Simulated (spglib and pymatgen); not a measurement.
An unreduced description of a crystal follows.

```yaml
crystal:
  lattice:
    - [-5.95595, -5.95595, 0.00000]
    - [0.00000, 5.95595, 0.00000]
    - [0.00000, -5.95595, -4.14106]
  atoms:
    - { symbol: B, position: [0.67049, 0.17552, 0.65647] }
    - { symbol: B, position: [0.63781, 0.43954, 0.65647] }
    - { symbol: B, position: [0.37379, 0.84614, 0.65647] }
    - { symbol: B, position: [0.17049, 0.43954, 0.65647] }
    - { symbol: B, position: [0.50580, 0.43677, 0.95040] }
    - { symbol: B, position: [0.00580, 0.43677, 0.95040] }
    - { symbol: B, position: [0.00580, 0.84891, 0.36254] }
    - { symbol: B, position: [0.50580, 0.84891, 0.36254] }
    - { symbol: B, position: [0.84111, 0.84614, 0.65647] }
    - { symbol: B, position: [0.87379, 0.17552, 0.65647] }
    - { symbol: B, position: [0.34111, 0.11016, 0.65647] }
    - { symbol: B, position: [0.13781, 0.11016, 0.65647] }
    - { symbol: Li, position: [0.68524, 0.50172, 0.15647] }
    - { symbol: Li, position: [0.18524, 0.14284, 0.15647] }
    - { symbol: Li, position: [0.82636, 0.14284, 0.15647] }
    - { symbol: Li, position: [0.32636, 0.78396, 0.15647] }
```

Problem. What is the symmetry of this crystal? Give space group, standard cell and sites.

Solution. Tetragonal, point group 4/mmm, Pearson symbol tP16; the primitive cell holds 16 atoms. Sites, in one of the equivalent choices of origin:

Space group P4/mbm (No. 127); a = b = 5.9559 Å, c = 4.1411 Å, α = β = γ = 90.00°

| atom | site | symmetry | x | y | z |
|---|---|---|---|---|---|
| Li | 4h | m.2m | 0.3206 | 0.1794 | 0.5000 |
| B | 4e | 4.. | 0.0000 | 0.0000 | 0.2939 |
| B | 8i | m.. | 0.1320 | 0.1647 | 0.0000 |

The structure is the DFT-relaxed one (GGA, GGA+U or r2SCAN) of Materials Project entry mp-1222413. Worked out with spglib and pymatgen to 0.01 Å.
